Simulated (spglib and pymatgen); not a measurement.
Tb6FeBi2: one structure

A powder of Tb6FeBi2 is hexagonal.

Simulated powder pattern, Cu Kα, λ = 1.54184 Å (kinematic, ideal powder, no thermal factors, no anomalous dispersion; the 18 strongest lines at most, above 1 %, up to 2θ = 90°):

```json
[
 {"2θ (°)": "21.32", "I/Imax (%)": "8.0"},
 {"2θ (°)": "30.22", "I/Imax (%)": "100"},
 {"2θ (°)": "32.58", "I/Imax (%)": "59"},
 {"2θ (°)": "32.69", "I/Imax (%)": "57"},
 {"2θ (°)": "37.09", "I/Imax (%)": "32"},
 {"2θ (°)": "39.27", "I/Imax (%)": "36"},
 {"2θ (°)": "43.09", "I/Imax (%)": "6.8"},
 {"2θ (°)": "43.43", "I/Imax (%)": "21"},
 {"2θ (°)": "44.95", "I/Imax (%)": "6.4"},
 {"2θ (°)": "50.26", "I/Imax (%)": "13"},
 {"2θ (°)": "55.33", "I/Imax (%)": "27"},
 {"2θ (°)": "58.13", "I/Imax (%)": "10"},
 {"2θ (°)": "58.41", "I/Imax (%)": "17"},
 {"2θ (°)": "59.70", "I/Imax (%)": "23"},
 {"2θ (°)": "62.65", "I/Imax (%)": "23"},
 {"2θ (°)": "71.55", "I/Imax (%)": "8.8"},
 {"2θ (°)": "72.41", "I/Imax (%)": "7.7"},
 {"2θ (°)": "75.28", "I/Imax (%)": "9.9"}
]
```

Question: Assign Miller indices and find the cell.

Answer: Centring P, a = b = 8.3968 Å, c = 4.1669 Å, α = β = 90.00°, γ = 120.00°. Lines: 21.32° (0001), 30.22° (1 1 -2 1), 32.58° (2 1 -3 0), 32.69° (2 0 -2 1), 37.09° (3 0 -3 0), 39.27° (2 1 -3 1), 43.09° (2 2 -4 0), 43.43° (0002), 44.95° (3 1 -4 0), 50.26° (3 1 -4 1), 55.33° (2 1 -3 2), 58.13° (4 1 -5 0), 58.41° (3 0 -3 2), 59.70° (3 2 -5 1), 62.65° (4 1 -5 1), 71.55° (1 1 -2 3), 72.41° (4 2 -6 1), 75.28° (4 1 -5 2). The structure behind the pattern has space group P-62m (No. 189); the lines alone need not fix it.

Coordinates from mp-22972 of the Materials Project (computed, not measured). (spglib and pymatgen; tolerance 0.01 Å.)
